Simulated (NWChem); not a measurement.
System: C$_{4}$H$_{5}$, doublet; SMILES C=[C]C=C

```xyz
9

C     -0.1872    -1.8860     0.0000
C      0.1502    -0.6259     0.0000
C      0.5030     0.6806     0.0000
C     -0.3755     1.7643     0.0000
H     -0.3372    -2.4448    -0.9340
H     -0.3372    -2.4448     0.9340
H      1.5814     0.8910     0.0000
H     -1.4571     1.6144     0.0000
H      0.0070     2.7862     0.0000
```
Atoms are numbered in this order, from 1.

All runs: NWChem. Spin-unrestricted. In the optimisation the excess spin sits in a" (Cs, its own frame). Structure relaxed at the PBE0/def2-SVP, spin-unrestricted level. No stability test was run on the SCF state. Total energies compare along this basis series because the functional is fixed.

```
level              basis functions  energy (Ha)  highest occupied level (eV)  lowest empty minus highest occupied level, either spin (eV)  dipole (D)   <S²>  relative time
-----------------  ---------------  -----------  ---------------------------  -----------------------------------------------------------  ----------  -----  -------------
B3LYP/pcseg-1                   81    -155.3025                        -5.32                                                         3.08        0.11  0.777              2
B3LYP/aug-pcseg-1              137    -155.3072                        -5.34                                                         3.03        0.13  0.777              8
B3LYP/pcseg-2                  190    -155.3923                        -5.34                                                         3.04        0.13  0.776              7
B3LYP/STO-3G                    25    -153.3997                        -3.34                                                         3.96        0.09  0.794              1
B3LYP/def2-SVP                  81    -155.2151                        -5.22                                                         3.16        0.12  0.779              2
```

The last column is a rough cost ratio, cheapest run = 1.
